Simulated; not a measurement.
## Al2Te2 monolayer in a perpendicular field

What dipole does a perpendicular field induce in the Al2Te2 monolayer, and does the gap follow? A positive field points along +c.

Program: an electronic-structure code. Level of theory: plane-wave DFT, PBE-D3(BJ), built-in PAW. Results are calculated unless marked as measured.

**1. Set-up**

The cell holds 4 atoms: 2 Te and 2 Al. Cell: a = 4.087 Å, b = 4.087 Å, c = 40.397 Å, α = 90.0°, β = 90.0°, γ = 120.0°. Vacuum lies along c.

**2. Relaxation**

The starting cell is a guess, so the in-plane lattice and the atoms are relaxed first, with the slab cut off from its images along the normal.

Input file input.yaml:

```yaml
crystal:
  lattice:
    - [4.0872, 0.0, 0.0]
    - [-2.0436, 3.5396190303, 0.0]
    - [0.0, 0.0, 40.3968387889]
  atoms:
    - { symbol: Te, position: [0.3333333333, 0.6666666667, 0.4418662582] }
    - { symbol: Al, position: [0.0, 0.0, 0.4700471612] }
    - { symbol: Al, position: [0.0, 0.0, 0.5299528388] }
    - { symbol: Te, position: [0.3333333333, 0.6666666667, 0.5581337418] }
  periodic: [true, true, false]
kpoints:
  mp_grid: { grid: [12, 12, 1] }
hamiltonian:
  xc: pbe
  dispersion: d3bj
scf:
  occupations: { method: fermi_dirac, width: 0.05 }
  convergence: { dr2_threshold: 1.0e-09 }
relax:
  f_tol: 0.004
  max_steps: 90
  cell: {}
output:
  write_potential: true
  write_density: true
  volumetric_format: npy
```

On the command line:

```console
$ dft run input.yaml --threads 2 --pin off --max-ram 3072MiB --backend cpu --events-out ev --progress --plain --runs-dir out
```

Numbers of over 12 decimals in the logs are rounded to 6 here.

What it wrote:

```text
Warning: relax.cell: scf.convergence.dr2_threshold = 1e-9 eV is looser than the 1.85187696828e-10 eV advised for a relaxation that steers and ends on the stress (1e-10 eV for each atom of the cell: 4, times the square of relax.cell.stress_2d_tol = 0.05 N/m over 14.7 Å (the atoms' height at the walk's start and 5 Å past either face), 3.402e-2 GPa, over a crystal's default 0.05). What an SCF threshold leaves in a stress goes as its square root, and in the free energy as the threshold itself, and one threshold admits the most on a small cell: [figures from the program's tests cut] Set scf.convergence.dr2_threshold to 1.85187696828e-10 eV or tighter. [rest of the remark cut]
Engine: dft, aarch64-unknown-linux-gnu
Pseudopotentials: kind: paw
Pseudopotential: Te, paw, valence charge 16, recommended cutoff 420 eV (normal), Te.paw
Pseudopotential: Al, paw, valence charge 3, recommended cutoff 420 eV (normal), Al.paw
Functional definition: PBE
  parameter kappa = 0.804
  parameter beta = 0.066725
  exchange = pbe_x(kappa = kappa, mu = beta*pi^2/3)
  correlation = pbe_c(beta = beta)
Crystal: 4 atoms, lattice volume = 584.426 Å³
Basis set: ecut = 420 eV, 11367 PW (Γ), exchange–correlation on 60×60×576 points (8 copies of the dense FFT grid, shifted against one another)
Bands: 23, of which v1, the nominal top of the filled ones, is band 19 counted from 1 (18 counted from 0)
Symmetry: 12 space group operations
Space group: P-6m2 (ITA 187), of the structure as read, at distance tolerance 8.4e-5 Å
k-points: 19 of 144 (time reversal used)
Non-local potential: Te, projectors of the file, l = 0: 2, l = 1: 2, l = 2: 2, l = 3: 2
Non-local potential: Al, projectors of the file, l = 0: 2, l = 1: 2, l = 2: 1
PAW form: soft (Blöchl's): semilocal exchange-correlation on the pseudo side does not see the compensation charge
PAW one-centre angular grid: Te, 590 points (default); XC on 64 Gauss nodes
PAW one-centre angular grid: Al, 110 points (default); XC on 64 Gauss nodes
Initial density: superposition of atomic densities (neutral atoms: chi_scale 0, normalization atom), corrected by the library's trained network
Initial wavefunctions: pseudopotential atomic-orbital guess
Functional: x = pbe(κ = 0.804, μ = 0.219515), c = pbe(β = 0.066725)
SCF iter   1: F=—  HF=-15037.174749 eV  |F-HF|=—  |Δ(HF+E_count)|=         —  Δρ=9.11e-4  dr2=1.76e-2  ethr=1.77e-3  ⟨swp⟩=14.1  Hψ=3385  notcnv=0
preconditioner: auto → Resta (q_TF=auto, 1.730 Å⁻¹)  ε∞=1.7  [insulator: Δε(μ)=1.406 eV  Ē_g=7.943 eV  σ=0.050 eV  W_gap=1.00  n_scr=22 (ndim 8)  ℏωp=6.5 eV  f_vac=0.772  D(μ)=0.00/eV (n_scr^D=0)  ε∞_Penn≈1.7  vacuum switching on, ρ_ref=4.6e-3 e/Å³]
SCF iter   2: F=—  HF=-15037.172901 eV  |F-HF|=—  |Δ(HF+E_count)|=   1.85e-3  Δρ=5.35e-4  dr2=5.38e-3  ethr=4.64e-5  ⟨swp⟩=4.2  Hψ=1322  notcnv=0
SCF iter   3: F=—  HF=-15037.172352 eV  |F-HF|=—  |Δ(HF+E_count)|=   5.49e-4  Δρ=2.28e-4  dr2=7.18e-4  ethr=1.42e-5  ⟨swp⟩=3.7  Hψ=849  notcnv=0
SCF iter   4: F=—  HF=-15037.172736 eV  |F-HF|=—  |Δ(HF+E_count)|=   3.84e-4  Δρ=9.21e-5  dr2=8.52e-5  ethr=1.89e-6  ⟨swp⟩=2.6  Hψ=677  notcnv=0
SCF iter   5: F=—  HF=-15037.172972 eV  |F-HF|=—  |Δ(HF+E_count)|=   2.37e-4  Δρ=2.87e-5  dr2=7.40e-6  ethr=2.24e-7  ⟨swp⟩=3.5  Hψ=764  notcnv=0
SCF iter   6: F=—  HF=-15037.172983 eV  |F-HF|=—  |Δ(HF+E_count)|=   1.08e-5  Δρ=7.15e-6  dr2=4.61e-7  ethr=1.95e-8  ⟨swp⟩=3.1  Hψ=941  notcnv=0
SCF iter   7: F=—  HF=-15037.173024 eV  |F-HF|=—  |Δ(HF+E_count)|=   4.11e-5  Δρ=2.37e-6  dr2=5.61e-8  ethr=1.21e-9  ⟨swp⟩=3.1  Hψ=945  notcnv=0
SCF iter   8: F=—  HF=-15037.173024 eV  |F-HF|=—  |Δ(HF+E_count)|=   4.01e-8  Δρ=6.61e-7  dr2=4.00e-9  ethr=1.48e-10  ⟨swp⟩=3.8  Hψ=983  notcnv=0
SCF iter   9: F=-15037.173024 eV  HF=-15037.173024 eV  |F-HF|=6.88e-10  |Δ(HF+E_count)|=   1.78e-9  Δρ=7.38e-8  dr2=7.01e-11  ethr=2.63e-12  ⟨swp⟩=12.3  Hψ=3222  notcnv=0
SCF 1 converged in 9 iterations: F = -15037.173024 eV  dr2 = 7.01e-11
  greatest PAW one-centre occupation: 0.998 electrons in one spin orbital (limit 2), on the Te atom at site 0 (counted from 0), in its partial waves of l = 2
relax step   1: F+E_penalty+E_count = -15037.17302421 eV  Δ(F+E_penalty+E_count) = +0.000e0 eV  max|allowed force component| = 9.119e-1 eV/Å  Δτ_max = 0.0000 Å  P = +1.913 N/m  Ω = 584.426 Å³  fix = [c, alpha, beta]  reactions: c +0.000 N/m  (9 SCF iters, accepted)
Crystal: 4 atoms, lattice volume = 586.003 Å³
Basis set: ecut = 420 eV, 11391 PW (Γ), exchange–correlation on 60×60×576 points (8 copies of the dense FFT grid, shifted against one another)
Initial density: handed on by an earlier stage of this run
Initial wavefunctions: those handed on with the density
iter 1 solved again at ethr=2.79e-4 eV; its pass at ethr=3.10e-3 eV (dr2=1.06e-1 eV) is discarded
SCF iter   1: F=—  HF=-15037.366029 eV  |F-HF|=—  |Δ(HF+E_count)|=         —  Δρ=3.24e-3  dr2=1.10e-1  ethr=2.79e-4  ⟨swp⟩=2.0  Hψ=3724  notcnv=0
preconditioner: auto → Resta (q_TF=auto, 1.729 Å⁻¹)  ε∞=1.7  [insulator: Δε(μ)=1.866 eV  Ē_g=7.691 eV  σ=0.050 eV  W_gap=1.00  n_scr=22 (ndim 8)  ℏωp=6.5 eV  f_vac=0.763  D(μ)=0.00/eV (n_scr^D=0)  ε∞_Penn≈1.7  vacuum switching on, ρ_ref=4.3e-3 e/Å³]
SCF iter   2: F=—  HF=-15037.349650 eV  |F-HF|=—  |Δ(HF+E_count)|=   1.64e-2  Δρ=1.52e-3  dr2=3.89e-2  ethr=2.79e-4  ⟨swp⟩=4.2  Hψ=765  notcnv=0
SCF iter   3: F=—  HF=-15037.344154 eV  |F-HF|=—  |Δ(HF+E_count)|=   5.50e-3  Δρ=9.99e-4  dr2=7.22e-3  ethr=1.02e-4  ⟨swp⟩=3.4  Hψ=894  notcnv=0
SCF iter   4: F=—  HF=-15037.343665 eV  |F-HF|=—  |Δ(HF+E_count)|=   4.89e-4  Δρ=4.36e-4  dr2=1.04e-3  ethr=1.90e-5  ⟨swp⟩=2.1  Hψ=571  notcnv=0
SCF iter   5: F=—  HF=-15037.343630 eV  |F-HF|=—  |Δ(HF+E_count)|=   3.57e-5  Δρ=9.92e-5  dr2=6.91e-5  ethr=2.74e-6  ⟨swp⟩=2.4  Hψ=621  notcnv=0
SCF iter   6: F=—  HF=-15037.343684 eV  |F-HF|=—  |Δ(HF+E_count)|=   5.40e-5  Δρ=1.29e-5  dr2=1.75e-6  ethr=1.82e-7  ⟨swp⟩=2.4  Hψ=683  notcnv=0
SCF iter   7: F=—  HF=-15037.343719 eV  |F-HF|=—  |Δ(HF+E_count)|=   3.50e-5  Δρ=2.82e-6  dr2=4.93e-8  ethr=4.61e-9  ⟨swp⟩=3.2  Hψ=807  notcnv=0
SCF iter   8: F=—  HF=-15037.343719 eV  |F-HF|=—  |Δ(HF+E_count)|=   6.79e-8  Δρ=4.84e-7  dr2=1.62e-9  ethr=1.30e-10  ⟨swp⟩=3.1  Hψ=868  notcnv=0
SCF iter   9: F=-15037.343719 eV  HF=-15037.343719 eV  |F-HF|=1.96e-10  |Δ(HF+E_count)|=   2.68e-9  Δρ=1.20e-7  dr2=8.05e-11  ethr=2.63e-12  ⟨swp⟩=11.3  Hψ=3062  notcnv=0
SCF 2 converged in 9 iterations: F = -15037.343719 eV  dr2 = 8.05e-11
  greatest PAW one-centre occupation: 0.998 electrons in one spin orbital (limit 2), on the Te atom at site 3 (counted from 0), in its partial waves of l = 2
relax step   2: F+E_penalty+E_count = -15037.34371883 eV  Δ(F+E_penalty+E_count) = -1.707e-1 eV  max|allowed force component| = 6.266e-1 eV/Å  Δτ_max = 0.1949 Å  P = -0.870 N/m  Ω = 586.003 Å³  energy of the carried Pulay correction = -5.764e-5 eV  fix = [c, alpha, beta]  reactions: c -0.000 N/m  (9 SCF iters, accepted)
Crystal: 4 atoms, lattice volume = 582.357 Å³
Basis set: ecut = 420 eV, 11331 PW (Γ), exchange–correlation on 60×60×576 points (8 copies of the dense FFT grid, shifted against one another)
iter 1 solved again at ethr=1.57e-6 eV; its pass at ethr=3.10e-3 eV (dr2=5.95e-4 eV) is discarded
SCF iter   1: F=—  HF=-15037.364274 eV  |F-HF|=—  |Δ(HF+E_count)|=         —  Δρ=3.58e-4  dr2=5.43e-4  ethr=1.57e-6  ⟨swp⟩=3.8  Hψ=3657  notcnv=0
preconditioner: auto → Resta (q_TF=auto, 1.731 Å⁻¹)  ε∞=1.7  [insulator: Δε(μ)=1.872 eV  Ē_g=7.703 eV  σ=0.050 eV  W_gap=1.00  n_scr=22 (ndim 8)  ℏωp=6.5 eV  f_vac=0.763  D(μ)=0.00/eV (n_scr^D=0)  ε∞_Penn≈1.7  vacuum switching on, ρ_ref=4.3e-3 e/Å³]
SCF iter   2: F=—  HF=-15037.364372 eV  |F-HF|=—  |Δ(HF+E_count)|=   9.71e-5  Δρ=1.93e-4  dr2=1.59e-4  ethr=1.43e-6  ⟨swp⟩=1.2  Hψ=442  notcnv=0
SCF iter   3: F=—  HF=-15037.364433 eV  |F-HF|=—  |Δ(HF+E_count)|=   6.18e-5  Δρ=2.36e-5  dr2=1.75e-5  ethr=4.18e-7  ⟨swp⟩=2.2  Hψ=639  notcnv=0
SCF iter   4: F=—  HF=-15037.364424 eV  |F-HF|=—  |Δ(HF+E_count)|=   9.41e-6  Δρ=1.28e-5  dr2=3.56e-6  ethr=4.61e-8  ⟨swp⟩=3.9  Hψ=954  notcnv=0
SCF iter   5: F=—  HF=-15037.364462 eV  |F-HF|=—  |Δ(HF+E_count)|=   3.85e-5  Δρ=3.89e-6  dr2=1.10e-7  ethr=9.36e-9  ⟨swp⟩=2.5  Hψ=594  notcnv=0
SCF iter   6: F=—  HF=-15037.364462 eV  |F-HF|=—  |Δ(HF+E_count)|=   6.56e-8  Δρ=7.94e-7  dr2=1.08e-8  ethr=2.90e-10  ⟨swp⟩=4.0  Hψ=1027  notcnv=0
SCF iter   7: F=-15037.364462 eV  HF=-15037.364462 eV  |F-HF|=3.93e-10  |Δ(HF+E_count)|=   4.59e-9  Δρ=1.82e-7  dr2=3.35e-10  ethr=2.63e-12  ⟨swp⟩=10.2  Hψ=3441  notcnv=0
SCF 3 converged in 7 iterations: F = -15037.364462 eV  dr2 = 3.35e-10
relax step   3: F+E_penalty+E_count = -15037.36446249 eV  Δ(F+E_penalty+E_count) = -2.074e-2 eV  max|allowed force component| = 1.336e-1 eV/Å  Δτ_max = 0.0242 Å  P = -0.319 N/m  Ω = 582.357 Å³  energy of the carried Pulay correction = +7.589e-5 eV  fix = [c, alpha, beta]  reactions: c -0.000 N/m  (7 SCF iters, accepted)
[...]
relax step   4: F+E_penalty+E_count = -15037.36681129 eV  Δ(F+E_penalty+E_count) = -2.349e-3 eV  max|allowed force component| = 3.375e-3 eV/Å  Δτ_max = 0.0130 Å  P = -0.063 N/m  Ω = 578.763 Å³  energy of the carried Pulay correction = +2.083e-4 eV  fix = [c, alpha, beta]  reactions: c -0.000 N/m  (7 SCF iters, accepted)
[...]
relax step   5: F+E_penalty+E_count = -15037.36690284 eV  Δ(F+E_penalty+E_count) = -9.155e-5 eV  max|allowed force component| = 3.082e-3 eV/Å  Δτ_max = 0.0026 Å  P = -0.010 N/m  Ω = 577.862 Å³  energy of the carried Pulay correction = +2.416e-4 eV  fix = [c, alpha, beta]  reactions: c -0.000 N/m  (6 SCF iters, accepted)
Initial wavefunctions: pseudopotential atomic-orbital guess (no wavefunctions were taken with the density)
iter 1 solved again at ethr=4.69e-7 eV; its pass at ethr=3.10e-3 eV (dr2=1.78e-4 eV) is discarded
SCF iter   1: F=—  HF=-15037.366655 eV  |F-HF|=—  |Δ(HF+E_count)|=         —  Δρ=4.10e-6  dr2=1.72e-8  ethr=4.69e-7  ⟨swp⟩=5.6  Hψ=4968  notcnv=0
eigensolver tolerance schedule: the retry pair's looser diagonalisation over-reported the residual by 10381.04 of it (diagonalisation noise at an unbounded share of the residual, at the tolerance the schedule requests for it); recorded, not acted on — ethr = c·dr2/N_el stays at c = 1.0e-1
preconditioner: auto → Resta (q_TF=auto, 1.733 Å⁻¹)  ε∞=1.7  [insulator: Δε(μ)=1.902 eV  Ē_g=7.719 eV  σ=0.050 eV  W_gap=1.00  n_scr=22 (ndim 8)  ℏωp=6.6 eV  f_vac=0.763  D(μ)=0.00/eV (n_scr^D=0)  ε∞_Penn≈1.7  vacuum switching on, ρ_ref=4.3e-3 e/Å³]
SCF iter   2: F=—  HF=-15037.366675 eV  |F-HF|=—  |Δ(HF+E_count)|=   1.98e-5  Δρ=1.99e-6  dr2=8.99e-9  ethr=4.52e-11  ⟨swp⟩=6.1  Hψ=1575  notcnv=0
SCF iter   3: F=—  HF=-15037.366675 eV  |F-HF|=—  |Δ(HF+E_count)|=   2.24e-8  Δρ=8.66e-7  dr2=5.66e-9  ethr=2.37e-11  ⟨swp⟩=3.2  Hψ=923  notcnv=0
SCF iter   4: F=-15037.366675 eV  HF=-15037.366675 eV  |F-HF|=9.64e-11  |Δ(HF+E_count)|=   3.89e-9  Δρ=2.56e-7  dr2=4.02e-10  ethr=2.63e-12  ⟨swp⟩=14.9  Hψ=3874  notcnv=0
SCF 6 converged in 4 iterations: F = -15037.366675 eV  dr2 = 4.02e-10
relax step   6: F+E_penalty+E_count = -15037.36667532 eV  Δ(F+E_penalty+E_count) = +2.275e-4 eV  max|allowed force component| = 3.074e-3 eV/Å  Δτ_max = 0.0000 Å  P = -0.012 N/m  Ω = 577.862 Å³  fix = [c, alpha, beta]  reactions: c -0.000 N/m  stress off target by 1.18e-2 N/m on what of the cell is left free  SCF on the basis re-selected at this cell (its energy is not comparable with the rows above)  (4 SCF iters)
basis re-selected at this cell: Δ(F+E_penalty+E_count) = +2.275e-4 eV, ΔP = -0.002 N/m vs the last step (what re-selecting the basis moved, of the pressure what is left beyond the Pulay correction that the steps carried, after the strain that the cell walked since its last selection, with what the two solves' SCF thresholds leave and, on support functions, any second-order correction that the steps lacked; it is no m [...]
SCF converged after 4 iterations
Free energy (F): -15037.366675 eV
Harris-Foulkes:  -15037.366675 eV  (|F-HF|=9.64e-11)
Internal energy: -15037.366675 eV  (E = F + TS)
E sigma→0 (E₀):  -15037.366675 eV
Fermi energy:    -4.403558 eV
--- Per-component energies (eV) ---
  E_band       = -999.333572
  E_kinetic    = 404.264456
  E_local      = -69767.020783  (includes V_loc(G=0)·N_el)
  E_nonlocal   = -598.544619
  E_hartree    = 34997.230500
  E_xc         = -326.247316
  E_vxc        = -263.718266  (∫ρ·V_xc dr)
  E_paw        = -10260.294508  (= ΣΔE_a)
  E_vpaw       = -768.773560  (= ΣTr[D̂ρ^β])
  E_aug_tail   = -0.000379  (compensation charges beyond the density's cutoff)
  E_ewald      = 30514.185879
  E_disp       = -0.939904  (pairwise vdW)
  E_smearing   = -0.000000  (= −TS)
  E_closure    = 0.000000  (closes the sum)
  Σ components = -15037.366675   (vs F -15037.366675, Δ=0.00e0)
--- Forces (eV/Å), atoms counted from 1 ---
  atom   1  Te     0.00000000     0.00000000    -0.00009201
  atom   2  Al    -0.00000000     0.00000000     0.00307401
  atom   3  Al     0.00000000     0.00000000    -0.00307401
  atom   4  Te     0.00000000     0.00000000     0.00009201
  max |Σ_I F_I| component: 2.40e-16 eV/Å
--- 2D stress c σ (N/m, compression-positive) ---
       -0.011813       0.000000       0.000000
        0.000000      -0.011813      -0.000000
        0.000000      -0.000000      -0.000000
  P = ½ c Tr σ = -0.0118 N/m
--- Band table (eV; the first three rows and the last of 19) ---
  k-point 0: bands = [... 15 lower, -5.7809, -5.6602, -5.6602, -5.4729, -2.6896, -2.3925, -1.5507, -1.5507]
  k-point 1: bands = [... 15 lower, -6.1711, -5.8986, -5.7676, -5.3968, -2.2705, -2.1202, -1.6209, -1.4062]
  k-point 2: bands = [... 15 lower, -7.0333, -6.1805, -6.0295, -5.3906, -2.5544, -1.9863, -1.1189, -0.9651]
  k-point 18: bands = [... 15 lower, -8.5857, -7.2459, -6.6924, -6.5318, -3.4610, -2.0938, -1.3213, -0.6956]
--- Relaxed structure (5 steps of the walk, 5 accepted, 1 SCFs on fresh bases) ---
  F+E_penalty+E_count = -15037.36667532 eV   max|allowed force component| = 3.074e-3 eV/Å   (the final SCF, on the basis selected at the relaxed cell)
  cell:  # Å, volume = 577.8623 Å³
    - [4.064182, 0, 0]
    - [-2.032091, 3.519685, 0]
    - [0, 0, 40.3968387889]
  atoms:
    - { symbol: Te, position: [0.333333, 0.666667, 0.436519] }
    - { symbol: Al, position: [2.948116246300582e-19, -2.775557561562891e-17, 0.468435] }
    - { symbol: Al, position: [-2.9481162463004895e-19, -2.775557561562891e-17, 0.531565] }
    - { symbol: Te, position: [0.333333, 0.666667, 0.563481] }
```

The job ended after 71 s (2 threads of Arm Neoverse V1, shared host; peak memory 0.75 GiB).

The steps of the relaxation:

| step | energy less that of the first step (eV) | largest force component (eV/Å) | volume (Å³) |
| --- | --- | --- | --- |
| 1 | 0.0000 | 0.9119 | 584.43 |
| 2 | -0.1707 | 0.6266 | 586.00 |
| 3 | -0.1914 | 0.1336 | 582.36 |
| 4 | -0.1938 | 0.0034 | 578.76 |
| 5 | -0.1939 | 0.0031 | 577.86 |
| 6* | -0.1937 | 0.0031 | 577.86 |

Relaxation steps marked * repeat the geometry before them on a plane-wave basis chosen anew for their cell, so energy and pressure can jump there.

Forces are held to the 12 operations that the run works with; a distortion that breaks them can't arise in this run.

| cell as run | before | after | change |
| --- | --- | --- | --- |
| a (Å) | 4.087 | 4.064 | -0.6 % |
| b (Å) | 4.087 | 4.064 | -0.6 % |

The atoms that moved most (Å, along periodic axes as changes of fractional coordinates times the final cell, across vacuum about the mean position):

| atom | dx | dy | dz | length |
| --- | --- | --- | --- | --- |
| Te1 | 0.000 | 0.000 | -0.216 | 0.216 |
| Te4 | 0.000 | 0.000 | 0.216 | 0.216 |
| Al3 | 0.000 | 0.000 | 0.065 | 0.065 |
| Al2 | 0.000 | 0.000 | -0.065 | 0.065 |

The relaxed structure:

```cif
data_structure
_symmetry_space_group_name_H-M 'P 1'
_symmetry_Int_Tables_number 1
_cell_length_a 4.0642
_cell_length_b 4.0642
_cell_length_c 40.3968
_cell_angle_alpha 90.000
_cell_angle_beta 90.000
_cell_angle_gamma 120.000
_cell_volume 577.86
loop_
_atom_site_label
_atom_site_type_symbol
_atom_site_fract_x
_atom_site_fract_y
_atom_site_fract_z
_atom_site_occupancy
Te1 Te 0.33333 0.66667 0.43652 1
Al2 Al 0.00000 0.00000 0.46844 1
Al3 Al 0.00000 0.00000 0.53156 1
Te4 Te 0.33333 0.66667 0.56348 1
```

This step gave:

```
gap on the k-mesh : 1.902 eV
```

The lattice constant a goes from 4.087 to 4.064 Å.

[end of part 1 of 2]

[Logs are printed without paths, hosts, clocks, repeated set-up lines and the standing remarks that a program may print on its own settings, such as how far it seeks lower states.]

[Hosts, paths, dates, database ids (printed as entryN), source tags and the programs' standing remarks are cut or masked in the printed files.]

[Maps of the electrostatic potential energy from the program leave out the sawtooth potential of an applied field or a dipole correction, so their vacuum need not be flat; planar profiles and work functions include it.]
